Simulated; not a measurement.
Reaction (SMILES): CC(C)C=O + 3 C (CH4) -> C=O (CH2O) [formaldehyde] + 3 CC (C2H6) [ethane]

Property: bond separation energy (enthalpy at 298 K), in kcal/mol. Terms: no dispersion term unless named; six Cartesian d functions in 6-31G* and its kin unless marked 5d; frozen cores in correlated levels; non-relativistic; spin-orbit terms left out; LANL2DZ all-electron up to Ne; 6-311+G** with 5d. CBS(X,Y): correlation extrapolated as X^-3; Hartree-Fock from the larger set. [CCSD(T)-MP2]/basis is that difference in the basis named. Ab initio and DFT rows: single points at B3LYP-D3(BJ) geometries, with unscaled harmonic terms from B3LYP/6-31G* at its own minima.

Measured values: Active Thermochemical Tables 1.112 (ions: stationary electron), as tabulated in the package chemicals; CRC Handbook, as tabulated in the package chemicals; they hold spin-orbit and core effects, anharmonicity and other conformers. 

Value to compare with, the measured value: 18.8 kcal/mol.

| level | program | bond separation energy (enthalpy at 298 K) (kcal/mol) | error |
|---|---|---|---|
| B3LYP/STO-3G | unnamed code | 11.0 | -7.8 |
| B3LYP/3-21G | unnamed code | 18.7 | -0.1 |
| B3LYP/LANL2DZ | unnamed code | 18.2 | -0.6 |
| B3LYP/6-31G | unnamed code | 16.9 | -1.9 |
| B3LYP/6-31G* | unnamed code | 15.5 | -3.3 |
| B3LYP/6-31+G* | unnamed code | 15.2 | -3.6 |
| B3LYP/6-31G** | unnamed code | 15.8 | -3.0 |
| B3LYP/def2-SVP | unnamed code | 15.3 | -3.5 |
| B3LYP/cc-pVDZ | unnamed code | 15.4 | -3.4 |
| B3LYP/6-311+G** | unnamed code | 15.2 | -3.6 |
| B3LYP/def2-TZVPD | unnamed code | 14.9 | -3.9 |
| RI-MP2/CBS(cc-pVTZ,cc-pVQZ)+[CCSD(T)-MP2]/cc-pVTZ | unnamed code | 17.4 | -1.4 |

Among the 10 habitual levels, B3LYP/STO-3G lies farthest from the measured value (-7.8 kcal/mol); 0 of 10 lie above it, and their mean absolute error is 3.1 kcal/mol, the median 3.3. One case shows no general order.

The sets are all those run for this method; left out are runs that failed, that the program found above a lower state of the same kind, or whose <S^2> lies over 0.5 above the pure value.
